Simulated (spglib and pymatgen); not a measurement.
Film: TaAgS3, Cmc2₁ (No. 36), a = 3.3919 Å, b = 14.3623 Å, c = 7.7856 Å, α = β = γ = 90.00°.

Substrate: Si, Fd-3m, origin choice 1 (No. 227), a = b = c = 5.4437 Å, α = β = γ = 90.00°; face (111).

**Question.** How well do low-index faces of TaAgS3 match Si (111)? Give a small common cell within about 3 % in length and 1 % in angle.

**Answer.** Several could match; the one computed here: lattice matching after Zur and McGill, cells up to 250 Å², about 3 % in length and 1 % in angle, strain as put on the film; geometry alone, chemistry at the interface ignored.

| film face | film meshes | substrate meshes | area (Å²) | side 1 (Å) | side 2 (Å) | angle (°) | strain 1 (%) | strain 2 (%) |
|---|---|---|---|---|---|---|---|---|
| (100) | none | – | – | – | – | – | – | – |
| (010) | 2 | 4 | 51.3 | 6.67 | 7.70 | 90.0 | -1.7 | -1.1 |
| (001) | 8 | 15 | 192.5 | 6.67 | 29.06 | 83.4 | -1.7 | +0.5 |
| (110) | none | – | – | – | – | – | – | – |

Si: Coordinates from mp-149 of the Materials Project (computed, not measured).

Structure: Materials Project mp-561242, relaxed with DFT. By spglib and pymatgen, symprec 0.01 Å.
